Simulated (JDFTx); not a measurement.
An input for JDFTx (a modified build) (Fe(110), linear PCM (GLSSA13), water, 1 M NaCl; bohr, hartree) and the course of its log:

```
lattice \
  5.4103614838 2.7051807419 0.0000000000 \
  0.0000000000 3.8257032962 0.0000000000 \
  0.0000000000 0.0000000000 41.7629473542
coords-type Lattice
ion Fe 0.5000000000 0.0000000000 -0.1374078050 0
ion Fe 0.0000000000 0.0000000000 -0.0458026020 0
ion Fe 0.5000000000 0.0000000000 0.0458026020 0
ion Fe 0.0000000000 0.0000000000 0.1374078050 0
ion-species pseudo/fe_pbe_v1.5.upf
elec-cutoff 20 100
elec-ex-corr gga-PBE
coulomb-interaction Slab 001
coulomb-truncation-embed 0 0 0
kpoint-folding 12 12 1
elec-smearing Fermi 0.004
elec-n-bands 45
spintype z-spin
elec-initial-magnetization 9.6 no
initial-magnetic-moments Fe 2.4 2.4 2.4 2.4
elec-initial-charge -0.0579
electronic-scf nIterations 100 energyDiffThreshold 1e-08 mixFraction 0.3
fluid LinearPCM
pcm-variant GLSSA13
fluid-solvent H2O
fluid-cation Na+ 1
fluid-anion Cl- 1
fluid-minimize nIterations 400 knormThreshold 1e-11
wavefunction read f0.wfns
elec-initial-eigenvals f0.eigenvals
fluid-initial-state f0.fluidState
dump-name f0_q0.$VAR
dump End State Ecomponents EigStats BandEigs Forces ElecDensity IonicPositions Fillings Kpoints Dtot FluidDebug BoundCharge FluidDensity
```

```
[one cycle in 5 is shown, and the last three; fluid-solver lines are left out]
	FillingsUpdate:  mu: -0.234239003  nElectrons: 63.942100  magneticMoment: [ Abs: 10.75038  Tot: +10.31381 ]
SCF: Cycle:  0   F: -496.984452961308136   dF: +4.940e-01   |Residual|: 2.414e-01   |deigs|: 2.631e-03
	FillingsUpdate:  mu: -0.198564862  nElectrons: 63.942100  magneticMoment: [ Abs: 10.76683  Tot: +10.30616 ]
SCF: Cycle:  5   F: -497.478970345243170   dF: -5.422e-05   |Residual|: 8.570e-03   |deigs|: 6.491e-03
	FillingsUpdate:  mu: -0.174964032  nElectrons: 63.942100  magneticMoment: [ Abs: 10.74830  Tot: +10.31229 ]
SCF: Cycle: 10   F: -497.480144138689070   dF: -1.834e-05   |Residual|: 1.715e-03   |deigs|: 1.545e-03
	FillingsUpdate:  mu: -0.175490642  nElectrons: 63.942100  magneticMoment: [ Abs: 10.75832  Tot: +10.32175 ]
SCF: Cycle: 15   F: -497.480193337809453   dF: -2.324e-06   |Residual|: 5.481e-04   |deigs|: 8.094e-04
	FillingsUpdate:  mu: -0.175744416  nElectrons: 63.942100  magneticMoment: [ Abs: 10.75917  Tot: +10.32733 ]
SCF: Cycle: 20   F: -497.480196624845746   dF: -1.320e-07   |Residual|: 1.717e-04   |deigs|: 3.003e-04
	FillingsUpdate:  mu: -0.175686207  nElectrons: 63.942100  magneticMoment: [ Abs: 10.75902  Tot: +10.32733 ]
SCF: Cycle: 25   F: -497.480196888633373   dF: -9.494e-09   |Residual|: 4.819e-05   |deigs|: 1.475e-04
	FillingsUpdate:  mu: -0.175682718  nElectrons: 63.942100  magneticMoment: [ Abs: 10.75876  Tot: +10.32699 ]
SCF: Cycle: 30   F: -497.480196874267733   dF: +2.236e-08   |Residual|: 5.989e-05   |deigs|: 6.973e-05
	FillingsUpdate:  mu: -0.175650878  nElectrons: 63.942100  magneticMoment: [ Abs: 10.75869  Tot: +10.32687 ]
SCF: Cycle: 35   F: -497.480196855985639   dF: -2.996e-07   |Residual|: 6.950e-05   |deigs|: 2.387e-05
	FillingsUpdate:  mu: -0.175653258  nElectrons: 63.942100  magneticMoment: [ Abs: 10.75866  Tot: +10.32686 ]
SCF: Cycle: 40   F: -497.480196867954476   dF: +3.086e-08   |Residual|: 5.760e-05   |deigs|: 1.963e-05
	FillingsUpdate:  mu: -0.175640313  nElectrons: 63.942100  magneticMoment: [ Abs: 10.75866  Tot: +10.32687 ]
SCF: Cycle: 45   F: -497.480196744666898   dF: +1.547e-07   |Residual|: 1.370e-04   |deigs|: 4.276e-05
	FillingsUpdate:  mu: -0.175670728  nElectrons: 63.942100  magneticMoment: [ Abs: 10.75866  Tot: +10.32686 ]
SCF: Cycle: 50   F: -497.480196897429607   dF: +2.143e-09   |Residual|: 1.472e-05   |deigs|: 2.723e-06
	FillingsUpdate:  mu: -0.175661830  nElectrons: 63.942100  magneticMoment: [ Abs: 10.75866  Tot: +10.32686 ]
SCF: Cycle: 55   F: -497.480196889499382   dF: -1.019e-07   |Residual|: 4.044e-05   |deigs|: 7.240e-06
	FillingsUpdate:  mu: -0.175665988  nElectrons: 63.942100  magneticMoment: [ Abs: 10.75866  Tot: +10.32686 ]
SCF: Cycle: 60   F: -497.480196898541919   dF: -1.681e-08   |Residual|: 1.201e-05   |deigs|: 1.356e-05
	FillingsUpdate:  mu: -0.175666638  nElectrons: 63.942100  magneticMoment: [ Abs: 10.75867  Tot: +10.32686 ]
SCF: Cycle: 65   F: -497.480196897386918   dF: -3.400e-08   |Residual|: 2.114e-05   |deigs|: 8.574e-06
	FillingsUpdate:  mu: -0.175637542  nElectrons: 63.942100  magneticMoment: [ Abs: 10.75866  Tot: +10.32686 ]
SCF: Cycle: 70   F: -497.480196868962878   dF: +2.179e-08   |Residual|: 5.139e-05   |deigs|: 3.986e-05
	FillingsUpdate:  mu: -0.175677674  nElectrons: 63.942100  magneticMoment: [ Abs: 10.75866  Tot: +10.32686 ]
SCF: Cycle: 75   F: -497.480196896734640   dF: -3.108e-09   |Residual|: 2.425e-05   |deigs|: 1.596e-05
	FillingsUpdate:  mu: -0.175674360  nElectrons: 63.942100  magneticMoment: [ Abs: 10.75866  Tot: +10.32686 ]
SCF: Cycle: 80   F: -497.480196899113196   dF: -1.141e-08   |Residual|: 9.491e-06   |deigs|: 1.965e-05
	FillingsUpdate:  mu: -0.175636908  nElectrons: 63.942100  magneticMoment: [ Abs: 10.75866  Tot: +10.32686 ]
SCF: Cycle: 85   F: -497.480196754956864   dF: +1.372e-07   |Residual|: 1.407e-04   |deigs|: 4.668e-05
	FillingsUpdate:  mu: -0.175678626  nElectrons: 63.942100  magneticMoment: [ Abs: 10.75866  Tot: +10.32686 ]
SCF: Cycle: 90   F: -497.480196894432254   dF: -1.813e-09   |Residual|: 2.294e-05   |deigs|: 1.464e-05
	FillingsUpdate:  mu: -0.175659910  nElectrons: 63.942100  magneticMoment: [ Abs: 10.75866  Tot: +10.32686 ]
SCF: Cycle: 95   F: -497.480196887666352   dF: -2.417e-07   |Residual|: 4.197e-05   |deigs|: 2.115e-05
	FillingsUpdate:  mu: -0.175637518  nElectrons: 63.942100  magneticMoment: [ Abs: 10.75866  Tot: +10.32686 ]
SCF: Cycle: 97   F: -497.480196622961785   dF: +2.719e-07   |Residual|: 1.890e-04   |deigs|: 4.589e-05
	FillingsUpdate:  mu: -0.175662557  nElectrons: 63.942100  magneticMoment: [ Abs: 10.75866  Tot: +10.32686 ]
SCF: Cycle: 98   F: -497.480196889993351   dF: -2.670e-07   |Residual|: 3.800e-05   |deigs|: 2.706e-05
	FillingsUpdate:  mu: -0.175678793  nElectrons: 63.942100  magneticMoment: [ Abs: 10.75866  Tot: +10.32686 ]
SCF: Cycle: 99   F: -497.480196890273987   dF: -2.806e-10   |Residual|: 2.303e-05   |deigs|: 1.736e-05
SCF: None of the convergence criteria satisfied after 100 iterations.
IonicMinimize: Iter:   0  F: -497.480196890273987  |grad|_K:  0.000e+00
IonicMinimize: Converged (|grad|_K<1.000000e-04).
```

This run gave no converged result. The loop ran out of cycles short of its threshold. It has stalled and not diverged: the last ten energies span 3e-07 Ha, so the total is near its end, but levels, forces and charges aren't shown converged.
